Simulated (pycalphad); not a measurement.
CALPHAD calculation (pycalphad, COST 507 light-alloy database (1999)), 1 atm. These are 1990s assessments: newer ones move some temperatures and phases. Phase fractions are per mole of atoms.

Give the equilibrium state of Ta-0.1Al (at.%) at 500 K.


```
T = 500.00 K, P = 101325 Pa, N = 1 mol of atoms
G = -22257 J/mol, H = 5128 J/mol, S = 54.77 J/(mol K)  (SER reference)
chemical potentials (J/mol): Ta -22187, Al -92071
phase             fraction      x(Ta)      x(Al)
BCC_A2              0.9989     0.9993   0.000709
SIGMA               0.0011     0.7333     0.2667
```

Database names, with the compositions (at.%) that they take in these runs: SIGMA: Ta 73 Al 27. BCC_A2 is bcc.
